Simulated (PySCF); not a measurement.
Gas-phase reaction: 6 CH2NH → NH2 + 5 N + 2 C3H8

Method: PySCF energies plus ideal-gas RRHO corrections (1 bar). † marks an energy on the PBE0/def2-TZVP geometry and frequencies; other levels use their own. CCSD(T) freezes the core. 6-31G* has spherical d functions here. Open shells (unrestricted): NH2 (multiplicity 2), N (multiplicity 4); the rest are closed-shell singlets. B3LYP is the form with VWN-RPA correlation. CH2NH: computed as isolated molecules; such fragments, hydroxides, amides, oligomers or adducts are transient or little studied in the gas. CCSD(T) isn't extrapolated to the basis-set limit; its ΔH°(298 K) is 1533.8 kJ in def2-SVP and 1664.4 kJ in def2-TZVPP. The harmonic model lacks anharmonicity and excited electronic states, which grow with temperature; levels with a mode under 35 cm⁻¹ are left out. Internal rotation in C3H8 is treated as a harmonic vibration of one conformer, which makes the entropy rough.

ΔH° and ΔS° at 298 K: B3LYP/def2-TZVP† 1865 kJ, 136 J/K; CCSD(T)/def2-TZVPP† 1664 kJ, 136 J/K; HF/6-31G* 378 kJ, 134 J/K; PBE/def2-TZVP† 2021 kJ, 136 J/K; r2SCAN/def2-TZVP† 1719 kJ, 136 J/K; ωB97M-V/def2-TZVP† 1826 kJ, 136 J/K.

Problem. With the heat capacities included, give log10 K (1 bar) at 500, 1200, 1400, 1800, 2500 K from B3LYP/def2-TZVP†, CCSD(T)/def2-TZVPP†, HF/6-31G*, PBE/def2-TZVP†, r2SCAN/def2-TZVP†, ωB97M-V/def2-TZVP†.

Solution. 
| T (K) | B3LYP/def2-TZVP† | CCSD(T)/def2-TZVPP† | HF/6-31G* | PBE/def2-TZVP† | r2SCAN/def2-TZVP† | ωB97M-V/def2-TZVP† |
|---|---|---|---|---|---|---|
| 500 | -187.4 | -166.4 | -32.1 | -203.7 | -172.1 | -183.3 |
| 1200 | -72.4 | -63.6 | -7.7 | -79.1 | -66.0 | -70.6 |
| 1400 | -60.5 | -53.0 | -5.0 | -66.3 | -55.0 | -59.0 |
| 1800 | -44.5 | -38.7 | -1.4 | -49.0 | -40.3 | -43.4 |
| 2500 | -28.8 | -24.6 | 2.3 | -32.0 | -25.7 | -27.9 |
